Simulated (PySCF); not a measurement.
CH6O3Si2, SMILES [SiH]([SiH2]C=O)(O)O.

Geometry optimised at B3LYP-D3(BJ)/def2-SVP. This is a generated structure with no PubChem entry under its InChIKey; it may be hypothetical. The values are those of a single conformer.

Level of theory: PySCF with PBE/def2-TZVP.

The molecule is in vacuum.

Computed frontier levels, gap, dipole moment and polarisability:
```
Quantity                                                                                                        Result
---------------------------------------------------------------------------------------------  -----------------------
highest occupied level                                                                                        -5.95 eV
lowest empty level                                                                                            -3.11 eV
orbital gap                                                                                                    2.84 eV
dipole moment                                                                                                   1.59 D
quadrupole, principal values (traceless, Buckingham form, about the centre of nuclear charge)  -8.70, -2.44, 11.14 D·Å
mean static polarisability                                                                       78.6 bohr³ (11.65 Å³)
polarisability, principal values                                                                64.6, 80.0, 91.3 bohr³
```
